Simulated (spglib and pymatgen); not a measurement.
```cif
data_Br12Se16Ta6
_chemical_formula_sum 'Ta6 Se16 Br12'
_space_group_name_H-M_alt 'P-1'
_space_group_IT_number 2
_space_group_name_Hall '-P 1'
_cell_length_a 7.42405
_cell_length_b 11.39692
_cell_length_c 12.95730
_cell_angle_alpha 71.087
_cell_angle_beta 79.164
_cell_angle_gamma 82.689
loop_
_atom_site_label
_atom_site_type_symbol
_atom_site_symmetry_multiplicity
_atom_site_Wyckoff_symbol
_atom_site_fract_x
_atom_site_fract_y
_atom_site_fract_z
_atom_site_occupancy
Ta1 Ta 2 i 0.39560 0.50090 0.24420 1
Ta2 Ta 2 i 0.99840 0.00150 0.12310 1
Ta3 Ta 2 i 0.99920 0.00080 0.37660 1
Se1 Se 2 i 0.22010 0.11480 0.68610 1
Se2 Se 2 i 0.25000 0.89570 0.24530 1
Se3 Se 2 i 0.22160 0.11610 0.20220 1
Se4 Se 2 i 0.00780 0.19700 0.94120 1
Se5 Se 2 i 0.27000 0.05620 0.95550 1
Se6 Se 2 i 0.71510 0.04570 0.51850 1
Se7 Se 2 i 0.06590 0.80420 0.54810 1
Se8 Se 2 i 0.74080 0.10430 0.24030 1
Br1 Br 2 i 0.18140 0.42490 0.15300 1
Br2 Br 2 i 0.67420 0.40380 0.15220 1
Br3 Br 2 i 0.36020 0.30040 0.40330 1
Br4 Br 2 i 0.40420 0.42060 0.66230 1
Br5 Br 2 i 0.11980 0.60310 0.33890 1
Br6 Br 2 i 0.42250 0.69420 0.07710 1
```

Question: Do the factor-group analysis of the Γ-point phonons.

Answer: Point group -1, 34 atoms in the primitive cell, 102 modes. Γ = 51Ag + 51Au. Acoustic: 3Au. IR active: 48Au. Raman active: 51Ag. Silent: none. (Labels as in phonopy's character tables, standard setting.)

Question: State what symmetry allows for the dielectric, piezoelectric and elastic tensors.

Answer: 
```
Property                                                                                                                                            Result
------------------------  --------------------------------------------------------------------------------------------------------------------------------
Point group                                                                                                                                             -1
Centre of inversion                                                                                                                                    yes
Chiral (Sohncke) group                                                                                                                                  no
Spontaneous polarisation                                                                                                                         forbidden
Dielectric tensor                                                                                     6 independent; non-zero ε11, ε22, ε33, ε23, ε13, ε12
Piezoelectric tensor                                                                                                                              all zero
Elastic tensor            21 independent; non-zero C11, C12, C13, C14, C15, C16, C22, C23, C24, C25, C26, C33, C34, C35, C36, C44, C45, C46, C55, C56, C66
```

(Cartesian frame: a along x, b in the xy plane; Voigt indices.)

Structure: Materials Project mp-29589, relaxed with DFT. By spglib and pymatgen, symprec 0.01 Å.
